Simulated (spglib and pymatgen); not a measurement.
# CsGd$_{2}$Ag$_{3}$Te$_{5}$: one structure

```
CELL_PARAMETERS angstrom
      2.29574    -8.17438     0.00000
      2.29574     8.17438     0.00000
      0.00000     0.00000    18.79435
ATOMIC_POSITIONS crystal
  Cs 0.55830 0.44170 0.25000
  Cs 0.44170 0.55830 0.75000
  Gd 0.69177 0.30823 0.90606
  Gd 0.30823 0.69177 0.09394
  Gd 0.30823 0.69177 0.40606
  Gd 0.69177 0.30823 0.59394
  Ag 0.84177 0.15823 0.25000
  Ag 0.15823 0.84177 0.75000
  Ag 0.08326 0.91674 0.46778
  Ag 0.91674 0.08326 0.53222
  Ag 0.91674 0.08326 0.96778
  Ag 0.08326 0.91674 0.03222
  Te 0.06332 0.93668 0.88146
  Te 0.93668 0.06332 0.11854
  Te 0.93668 0.06332 0.38146
  Te 0.06332 0.93668 0.61854
  Te 0.67587 0.32413 0.42892
  Te 0.32413 0.67587 0.57108
  Te 0.32413 0.67587 0.92892
  Te 0.67587 0.32413 0.07108
  Te 0.24736 0.75264 0.25000
  Te 0.75264 0.24736 0.75000
```

Give the reciprocal lattice vectors (with 2π) and the volume of the Brillouin zone.

rows in 1/Å:
```
 1.3684  -0.3843   0.0000
 1.3684   0.3843   0.0000
 0.0000   0.0000   0.3343
```

Zone volume 0.3516 Å⁻³.

How many irreducible k-points remain of a Γ-centred 6×6×2 mesh, with time reversal?

26 of 72.

Structure: Materials Project mp-1190455, relaxed with DFT. Analysis: spglib and pymatgen, 0.01 Å.
